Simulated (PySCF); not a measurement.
Stepwise substitution at one centre (Si F-Cl). Gas-phase values, no solvent. Strings in code marks are SMILES.

The numbers are results of PBE0-D3(BJ)/def2-TZVP run with PySCF 2.14.0, not measurements. All candidates: neutral, multiplicity 1. Delta-SCF ions had no search for a lower state. 

```
Quantity                                    Value
--------------------------------------  ---------
HOMO–LUMO gap                            13.30 eV
HOMO                                    -12.77 eV
vertical ionisation energy (Delta-SCF)   15.41 eV
```

### Question
Say which member has these values.
(A) `F[Si](F)(F)F`
(B) `F[Si](F)(Cl)Cl`
(C) `Cl[Si](Cl)(Cl)Cl`
(D) `F[Si](F)(F)Cl`

### Answer
A, `F[Si](F)(F)F`. The others give `F[Si](F)(F)Cl`: 10.86 eV, -10.45 eV, 13.21 eV; `Cl[Si](Cl)(Cl)Cl`: 8.98 eV, -9.54 eV, 11.49 eV; `F[Si](F)(Cl)Cl`: 10.04 eV, -9.93 eV, 12.24 eV
